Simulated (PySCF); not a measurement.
Gas-phase reaction: 2 InHCl2 + In2O = 4 InCl + H + OH

Energies from PySCF, thermal terms from the rigid-rotor harmonic-oscillator model, ideal gas at 1 bar. † marks an energy on the PBE0/def2-TZVP geometry and frequencies. MP2 and CCSD(T) freeze the core. Open shells (unrestricted): H (multiplicity 2), OH (multiplicity 2, electronic degeneracy 4); the rest are closed-shell singlets. Spin-orbit splitting is ignored; it lowers the true energy and changes the entropy of OH. In: scalar-relativistic def2 core potential, no spin-orbit coupling. InHCl2: computed as isolated molecules; such fragments, hydroxides, amides, oligomers or adducts are transient or little studied in the gas. MP2 isn't extrapolated to the basis-set limit; its ΔH°(298 K) is 437.3 kJ in def2-SVP and 400.7 kJ in def2-TZVPP. CCSD(T) isn't extrapolated to the basis-set limit; its ΔH°(298 K) is 386.8 kJ in def2-SVP and 388.2 kJ in def2-TZVPP. The harmonic model lacks anharmonicity and excited electronic states, which grow with temperature; levels with a mode under 35 cm⁻¹ are left out. Soft modes under 120 cm⁻¹ make the harmonic entropy rough for InHCl2, In2O.

```csv
level,"ΔE electronic, kJ","ΔH°(298 K), kJ","ΔS°(298 K), J/K","ΔG°(600 K), kJ"
CCSD(T)/def2-SVP†,397,387,360,171
MP2/def2-SVP†,448,437,360,221
MP2/def2-TZVPP†,411,401,360,185
PBE/def2-TZVP†,367,357,360,141
PBE0/def2-SVP†,357,346,360,130
r2SCAN/def2-TZVP†,398,388,360,172
LDA/def2-TZVP†,510,500,360,284
```
ΔH° is lowest at PBE0/def2-SVP† and highest at LDA/def2-TZVP†. No reference value is set beside these.
